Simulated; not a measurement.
Breaking a bond: GaB, lowest triplet found (which spin is the ground state isn't settled by this scan).

NEVPT4(SD) = FIC NEVPT4(SD) on CASSCF(6,8)/aug-cc-pVDZ, cores with 3d frozen; MRCISD+Q = FIC MRCISD+Q on CASSCF(6,8)/aug-cc-pVDZ, cores with 3d frozen; FCI = unnamed code with full CI/aug-cc-pVDZ, cores with 3d frozen.

Energies relative to the lowest point of each curve between 1.72 and 2.15 Å, where full CI is lowest, in kcal/mol:

| R / Å | NEVPT4(SD) | MRCISD+Q |
|---|---|---|
| 1.49 | 99.4 | 99.4 |
| 1.60 | 54.8 | 54.9 |
| 1.72 | 25.5 | 25.6 |
| 1.80 | 13.7 | 13.8 |
| 1.88 | 6.3 | 6.3 |
| 1.97 | 1.8 | 1.8 |
| 2.01 | 0.7 | 0.7 |
| 2.07 | 0.0 | 0.0 |
| 2.15 | 0.3 | 0.3 |

Question: What does FCI give at the same points?

Answer: 1.49: 99.3; 1.60: 54.8; 1.72: 25.5; 1.80: 13.7; 1.88: 6.4; 1.97: 1.8; 2.01: 0.8; 2.07: 0.0; 2.15: 0.2 (kcal/mol).

The scan ran from 1.49 to 7.04 Å; beyond the distances shown full CI changes its symmetry label.
